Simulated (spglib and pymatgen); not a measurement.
# Ba4IrO6: one structure

```yaml
crystal:
  lattice:
    - [5.15296, 2.97506, 4.24245]
    - [-5.15296, 2.97506, 4.24245]
    - [0.00000, -5.95013, 4.24245]
  atoms:
    - { symbol: Ba, position: [0.11684, 0.38316, 0.75000] }
    - { symbol: Ba, position: [0.88315, 0.61684, 0.25000] }
    - { symbol: Ba, position: [0.75000, 0.11684, 0.38315] }
    - { symbol: Ba, position: [0.25000, 0.88315, 0.61685] }
    - { symbol: Ba, position: [0.38315, 0.75000, 0.11684] }
    - { symbol: Ba, position: [0.61684, 0.25000, 0.88315] }
    - { symbol: Ba, position: [0.75000, 0.75000, 0.75000] }
    - { symbol: Ba, position: [0.25000, 0.25000, 0.25000] }
    - { symbol: Ir, position: [0.00000, 0.00000, 0.00000] }
    - { symbol: Ir, position: [0.50000, 0.50000, 0.50000] }
    - { symbol: O, position: [0.06138, 0.73035, 0.92803] }
    - { symbol: O, position: [0.93862, 0.26965, 0.07197] }
    - { symbol: O, position: [0.92803, 0.06138, 0.73035] }
    - { symbol: O, position: [0.07197, 0.93862, 0.26965] }
    - { symbol: O, position: [0.73035, 0.92803, 0.06138] }
    - { symbol: O, position: [0.26965, 0.07197, 0.93862] }
    - { symbol: O, position: [0.57197, 0.76965, 0.43862] }
    - { symbol: O, position: [0.42803, 0.23035, 0.56138] }
    - { symbol: O, position: [0.76965, 0.43862, 0.57197] }
    - { symbol: O, position: [0.23035, 0.56138, 0.42803] }
    - { symbol: O, position: [0.43862, 0.57197, 0.76965] }
    - { symbol: O, position: [0.56138, 0.42803, 0.23035] }
```

**Question.** Give it as an XYZ file.

**Answer.** 
```xyz
22
Lattice="5.1530 2.9751 4.2424 -5.1530 2.9751 4.2424 0.0000 -5.9501 4.2424" Properties=species:S:1:pos:R:3 pbc="T T T"
Ba    -1.3723    -2.9751     5.3031
Ba     1.3723     2.9751     7.4243
Ba     3.2626     0.2991     5.3031
Ba    -3.2626    -0.2991     7.4243
Ba    -1.8903     2.6760     5.3031
Ba     1.8903    -2.6760     7.4243
Ba     0.0000     0.0000     9.5455
Ba     0.0000     0.0000     3.1818
Ir     5.1530     2.9751     4.2424
Ir     0.0000     0.0000     6.3637
O     -3.4472    -3.1664     7.2960
O      3.4472     3.1664     5.4314
O      4.4658    -1.4021     7.2960
O     -4.4658     1.4021     5.4314
O     -1.0186     4.5686     7.2960
O      1.0186    -4.5686     5.4314
O     -1.0186     1.3816     7.5526
O      1.0186    -1.3816     5.1748
O      1.7058     0.1914     7.5526
O     -1.7058    -0.1914     5.1748
O     -0.6871    -1.5729     7.5526
O      0.6871     1.5729     5.1748
```

Structure: Materials Project mp-754684, relaxed with DFT. By spglib and pymatgen, symprec 0.01 Å.
